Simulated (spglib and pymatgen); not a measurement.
Simulated powder pattern, Cu Kα, λ = 1.54184 Å (kinematic, ideal powder, no thermal factors, no anomalous dispersion; the 14 strongest lines at most, above 1 %, up to 2θ = 90°):

```csv
2θ (°),I/Imax (%)
28.83,15
33.42,23
38.83,45
39.06,69
40.42,69
42.11,100
42.54,99
46.39,40
47.19,63
62.44,26
63.19,15
73.95,32
78.49,29
82.95,22
```

Task: To which candidate does the pattern belong?
(A) V3GaN, Cmcm (No. 63), a = 2.9748 Å, b = 10.1226 Å, c = 7.8288 Å, α = β = γ = 90.00°
(B) VGaNi6, P4/mmm (No. 123), a = b = 3.5234 Å, c = 7.0419 Å, α = β = γ = 90.00°
(C) V3AsN, Cmcm (No. 63), a = 3.1161 Å, b = 10.2278 Å, c = 7.5514 Å, α = β = γ = 90.00°
(D) CsVN2, Fd-3m, origin choice 1 (No. 227), a = b = c = 8.3439 Å, α = β = γ = 90.00°

Result: A, V3GaN, Cmcm (No. 63), a = 2.9748 Å, b = 10.1226 Å, c = 7.8288 Å, α = β = γ = 90.00°

Other candidates: V3AsN, DFT-relaxed, Materials Project mp-1079224; CsVN2, DFT-relaxed, Materials Project mp-1029293; VGaNi6, DFT-relaxed, Materials Project mp-1216351.

Structure: Materials Project mp-1078963, relaxed with DFT. Analysis: spglib and pymatgen, 0.01 Å.
